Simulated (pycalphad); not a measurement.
All values are pycalphad results on the COST 507 light-alloy database (1999) (1 atm), not direct measurements. These are 1990s assessments: newer ones move some temperatures and phases.

Molar enthalpy of Al-5.82Zn-4.86Sn (at.%) in equilibrium (SER reference):

```tsv
T (K)	H (kJ/mol)	phases
1100	35.22	liquid
1060	33.96	liquid
1020	32.69	liquid
980	31.43	liquid
940	30.17	liquid
920	29.54	liquid
900	28.92	liquid
860	21.75	fcc + liquid
820	17.34	fcc + liquid
780	15.20	fcc + liquid
740	13.65	fcc + liquid
700	12.30	fcc + liquid
660	11.03	fcc + liquid
620	9.82	fcc + liquid
580	8.65	fcc + liquid
540	7.51	fcc + liquid
500	6.39	fcc + liquid
460	4.80	fcc + bct (Sn) + hcp (Zn)
440	4.14	fcc + bct (Sn) + hcp (Zn)
420	3.51	fcc + bct (Sn) + hcp (Zn)
380	2.31	fcc + bct (Sn) + hcp (Zn)
```

Cooling from 900 K to 460 K, across the freezing range, releases 24.1 kJ/mol, or 716 J/g. The slope is 31 J/(mol K) in the liquid and 33 J/(mol K) just below the solidus, where it includes any heat of precipitation. Liquidus 888 K, solidus 471 K. Changes were sought between steps of 20 K, so a narrower field can be missed.
